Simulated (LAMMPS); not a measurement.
Size series of Ni (fcc), shape truncated octahedron, heated in steps at 1.3e+12 K/s, fast enough to overshoot.

Computed with classical MD, pair style eam/alloy, file NiAlH_jea.eam.alloy (LAMMPS).

```
atoms           melting temperature
-----  ----------------------------
201    about 1170 K (steps of 52 K)
586    about 1320 K (steps of 52 K)
1289   about 1370 K (steps of 52 K)
2406   about 1430 K (steps of 52 K)
```

Measured bulk melting point: 1728 K (Wikipedia, Melting points of the elements (data page)).

Extrapolate the melting temperature to a bulk crystal with a free surface. A straight line in N^(-1/3) gives about 1620 K at infinite size, with a slope of -2600 K.
